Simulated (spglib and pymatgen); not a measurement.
LiMg3 structure problem

A powder of LiMg₃ is hexagonal.

Simulated powder pattern, Co Kα, λ = 1.79026 Å (kinematic, ideal powder, no thermal factors, no anomalous dispersion; the 18 strongest lines at most, above 1 %, up to 2θ = 90°):

```csv
2θ (°),I/Imax (%)
18.97,8.6
27.97,22
33.18,9.1
38.49,24
41.40,26
43.93,100
54.05,4.5
56.14,5.7
57.81,15
59.27,1.7
67.45,1.8
69.63,17
76.63,2.4
77.26,19
82.49,2.6
84.37,20
86.09,14
89.97,2.8
```

Question: What lattice and cell parameters give these lines?

Answer: Centring P, a = 6.2710 Å, b = 6.2710 Å, c = 5.0649 Å, α = 90.00°, β = 90.00°, γ = 120.00°. Lines: 18.97° (1 0 -1 0), 27.97° (1 0 -1 1), 33.18° (1 1 -2 0), 38.49° (2 0 -2 0), 41.40° (0002), 43.93° (2 0 -2 1), 54.05° (1 1 -2 2), 56.14° (2 1 -3 1), 57.81° (2 0 -2 2), 59.27° (3 0 -3 0), 67.45° (1 0 -1 3), 69.63° (2 2 -4 0), 76.63° (3 1 -4 1), 77.26° (2 0 -2 3), 82.49° (4 0 -4 0), 84.37° (2 2 -4 2), 86.09° (4 0 -4 1), 89.97° (0004). The structure behind the pattern has space group P6₃/mmc (No. 194); the lines alone need not fix it.

Structure: Materials Project mp-1094602, relaxed with DFT. By spglib and pymatgen, symprec 0.01 Å.
